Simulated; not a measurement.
## One base run on YP (P1, 2 atoms in the cell) and variants with one or two settings moved

```
YP
1.0
    3.33839     0.00000     0.00000
    0.00000     3.33839     0.00000
    0.00000     0.00000     3.33839
Y P
1 1
Direct
  0.99233   0.97297   0.99629
  0.50767   0.52703   0.50371
```

Base run A: LDA (PW92), default PAW files made with PBE, self-consistent single point.

Its settings: basis.ecutwfc = 420 eV; kpoints.mp_grid.grid = 10 10 10; kpoints.mp_grid.shift = 0.5 0.5 0.5; hamiltonian.xc = lda; hamiltonian.pseudopotentials = {kind: paw} (the program's default PAW files); scf.occupations.method = methfessel_paxton; scf.occupations.width = 0.136 eV.

The starting cell was generated: these elements placed on a structure prototype, without a prior relaxation; it need not be a known phase or ordering of this composition. Its atoms were displaced at random. In the base run, with a pressure of about 8 GPa the cell is away from its equilibrium volume at this level. The program's pressure includes its estimate of the finite-basis (Pulay) stress.

ΔF is the free energy per atom less that of run A. 

Run A gave: pressure (GPa) 7.61; largest force (eV/Å) 0.598; k-points 500; valence electrons 16.

Runs:
- B: 2 x 2 x 1 supercell, mesh divided to match; kpoints.mp_grid.grid: 10 10 10 → 5 5 10
- C: scf.occupations.width: 0.136 eV → 0.8 eV
- D: kpoints.mp_grid.grid: 10 10 10 → 9 9 9; kpoints.mp_grid.shift: 0.5 0.5 0.5 → default
- E: kpoints.mp_grid.grid: 10 10 10 → 8 8 8
- F: scf.mixing.preconditioner: default (the program chose none) → none
- G: scf.algorithm: default → direct_min
- H: scf.mixing.algorithm: default (the program chose MSR1) → msr1

### Question
What does run E change against A?

### Answer
The free energy goes down by 4.6 meV/atom, the pressure goes from 7.61 to 7.73 GPa and the largest force goes from 0.598 to 0.618 eV/Å.

| run | ΔF (meV/atom) | pressure (GPa) | largest force (eV/Å) | k-points | valence electrons |
|---|---|---|---|---|---|
| A | 0.00 | 7.61 | 0.598 | 500 | 16 |
| B | 0.00 | 7.61 | 0.598 | 125 | 64 |
| C | 10.4 | 7.44 | 0.640 | 500 | 16 |
| D | 4.9 | 7.66 | 0.564 | 365 | 16 |
| E | -4.6 | 7.73 | 0.618 | 256 | 16 |
| F | 0.00 | 7.61 | 0.598 | 500 | 16 |
| G | 0.00 | 7.61 | 0.598 | 500 | 16 |
| H | 0.00 | 7.61 | 0.598 | 500 | 16 |

Keys are those of the program.
